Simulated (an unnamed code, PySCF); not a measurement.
Reaction (SMILES): C1=CCC=C1 + 7 [H][H] (H2) -> 5 C (CH4)
Each molecule is optimised on its own at B3LYP-D3(BJ)/def2-TZVP (unnamed code), one conformer each, not searched for the lowest. Frequencies are from the unnamed code or PySCF. Unstable Hartree-Fock reference: C1=CCC=C1.

Quantity: energy of full hydrogenation (0 K, with B3LYP-D3(BJ) harmonic zero-point energies), in kcal/mol. Cores are frozen in the correlated levels unless marked. Spin-orbit coupling is left out. No relativistic terms. Basis-set limits of correlation are two-point, X^-3; Hartree-Fock from the larger set. The bracket is a focal-point correction in the basis named.

RI-MP2/CBS(aug-cc-pVTZ,aug-cc-pVQZ)+[CCSD(T)-MP2]/aug-cc-pVTZ (unnamed code) gives -115.7 kcal/mol.

**Question.** Another calculation gave -129.5 kcal/mol. Which level was it?
(A) HF/def2-TZVPD (PySCF)
(B) PBE0/def2-TZVPD (unnamed code)
(C) LC-wPBE/def2-TZVPD (unnamed code)
(D) wB97X-V/def2-TZVPD (unnamed code)

**Answer.** C, LC-wPBE/def2-TZVPD (unnamed code). The others give -122.1 (wB97X-V), -134.8 (HF), -125.3 (PBE0) kcal/mol.
